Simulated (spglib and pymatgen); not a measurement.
```cif
data_O24P4Pb4V4
_chemical_formula_sum 'V4 P4 Pb4 O24'
_space_group_name_H-M_alt 'P21/c'
_space_group_IT_number 14
_space_group_name_Hall '-P 2ybc'
_cell_length_a 5.70067
_cell_length_b 9.96355
_cell_length_c 8.57598
_cell_angle_alpha 90.000
_cell_angle_beta 91.223
_cell_angle_gamma 90.000
loop_
_atom_site_label
_atom_site_type_symbol
_atom_site_symmetry_multiplicity
_atom_site_Wyckoff_symbol
_atom_site_fract_x
_atom_site_fract_y
_atom_site_fract_z
_atom_site_occupancy
V1 V 4 e 0.34690 0.41100 0.41120 1
P1 P 4 e 0.33850 0.10900 0.28650 1
Pb1 Pb 4 e 0.87630 0.31480 0.07360 1
O1 O 4 e 0.25390 0.15860 0.12000 1
O2 O 4 e 0.52070 0.47420 0.22720 1
O3 O 4 e 0.49670 0.22000 0.36090 1
O4 O 4 e 0.09010 0.36740 0.32720 1
O5 O 4 e 0.67860 0.07570 0.02770 1
O6 O 4 e 0.12720 0.07460 0.38820 1
```

Q: How many optical modes are there at Γ, of which symmetry, and which show in IR and Raman spectra?

A: Point group 2/m, 36 atoms in the primitive cell, 108 modes. Γ = 27Ag + 27Bg + 27Au + 27Bu. Acoustic: Au + 2Bu. IR active: 26Au + 25Bu. Raman active: 27Ag + 27Bg. Silent: none. (Labels as in phonopy's character tables, standard setting.)

Q: Can this crystal be polar, piezoelectric or chiral, and how many independent tensor components has it?

A: 
```
Property                                                                                                     Value
------------------------  ----------------------------------------------------------------------------------------
Point group                                                                                                    2/m
Centre of inversion                                                                                            yes
Chiral (Sohncke) group                                                                                          no
Spontaneous polarisation                                                                                 forbidden
Dielectric tensor                                                       4 independent; non-zero ε11, ε22, ε33, ε13
Piezoelectric tensor                                                                                      all zero
Elastic tensor            13 independent; non-zero C11, C12, C13, C15, C22, C23, C25, C33, C35, C44, C46, C55, C66
```

(Cartesian frame: b along y, a along x; Voigt indices.)

Structure: Materials Project mp-505688, relaxed with DFT. Worked out with spglib and pymatgen to 0.01 Å.
